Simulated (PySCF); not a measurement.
Si(CCH)2(H)(OH) (C4H4OSi), SMILES C#C[SiH](O)C#C. Atoms are numbered in the order given.

```xyz
10

Si    -0.4305    -0.4759     0.0000
O      0.4272    -1.9016     0.0000
C     -0.0412     0.5420     1.4786
C      0.2219     1.2065     2.4679
C     -0.0412     0.5420    -1.4786
C      0.2219     1.2065    -2.4679
H     -1.8522    -0.8693     0.0000
H      1.3919    -1.8254     0.0000
H      0.4508     1.7935     3.3388
H      0.4508     1.7935    -3.3388
```

Geometry: TPSSh-D3(BJ)/def2-SVP. This is a generated structure with no PubChem entry under its InChIKey; it may be hypothetical. Other conformers were not sampled.

These are r2SCAN/def2-TZVP run with PySCF values and carry that method's errors.

Symmetry labels are those of the subgroup Cs that the program uses (full group Cs).

Computed valence orbital energies around the gap with their symmetry:
```json
[
 {"orbital": "HOMO−7", "symmetry": "A\"", "energy (eV)": "-11.00"},
 {"orbital": "HOMO−6", "symmetry": "A'", "energy (eV)": "-9.95"},
 {"orbital": "HOMO−5", "symmetry": "A'", "energy (eV)": "-9.09"},
 {"orbital": "HOMO−4", "symmetry": "A\"", "energy (eV)": "-8.31"},
 {"orbital": "HOMO−3", "symmetry": "A'", "energy (eV)": "-7.68"},
 {"orbital": "HOMO−2", "symmetry": "A'", "energy (eV)": "-7.47"},
 {"orbital": "HOMO−1", "symmetry": "A\"", "energy (eV)": "-7.43"},
 {"orbital": "HOMO", "symmetry": "A\"", "energy (eV)": "-7.23"},
 {"orbital": "LUMO", "symmetry": "A'", "energy (eV)": "-1.67"},
 {"orbital": "LUMO+1", "symmetry": "A'", "energy (eV)": "-1.21"},
 {"orbital": "LUMO+2", "symmetry": "A\"", "energy (eV)": "-0.46"},
 {"orbital": "LUMO+3", "symmetry": "A\"", "energy (eV)": "0.00"}
]
```
